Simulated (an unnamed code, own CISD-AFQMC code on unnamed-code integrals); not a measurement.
C2H2Si, SMILES `C#C[SiH]` (excited triplet) (charge 0, multiplicity 3). This triplet is an excited state, 1.05 eV above the relaxed singlet at the level B3LYP/cc-pVTZ // PBE0-D3(BJ)/def2-TZVP (unnamed code).

Cartesian coordinates (Å):
```xyz
5

C      1.3431     0.2039    -0.1975
C      0.2260    -0.1171     0.1593
Si    -1.3423    -0.7264     0.7306
H      2.3147     0.5039    -0.5171
H     -2.5414     0.1358     0.5776
```
Charge 0, spin multiplicity 3.

Frozen-core correlation energies in cc-pVDZ at a geometry from PBE0-D3(BJ)/def2-TZVP, on an HF energy of -365.70593 Ha (<S^2> = 2.20). Wave-function levels are from the unnamed code, the walk from an own CISD-AFQMC code on the unnamed code integrals (time step 0.005/Ha, trial state from CCSD amplitudes, largest double 0.08).

```json
[
 {"level": "MP2", "correlation energy (mHa)": "-294.9"},
 {"level": "CCSD", "correlation energy (mHa)": "-333.9"},
 {"level": "CCSD(T)", "correlation energy (mHa)": "-348.2"},
 {"level": "CCSDT(Q)", "correlation energy (mHa)": "-350.9"}
]
```

Problem. What correlation energy does phaseless AFQMC give, and where does it lie among these levels?

Solution. -349.9 ± 0.4 mHa (one standard error). AFQMC minus each level: MP2 -55.0 mHa, CCSD -16.0 mHa, CCSD(T) -1.8 mHa, CCSDT(Q) +0.9 mHa. The trial state is poor here (a large double or spin contamination), so the constraint can bias the walk beyond its error bar.
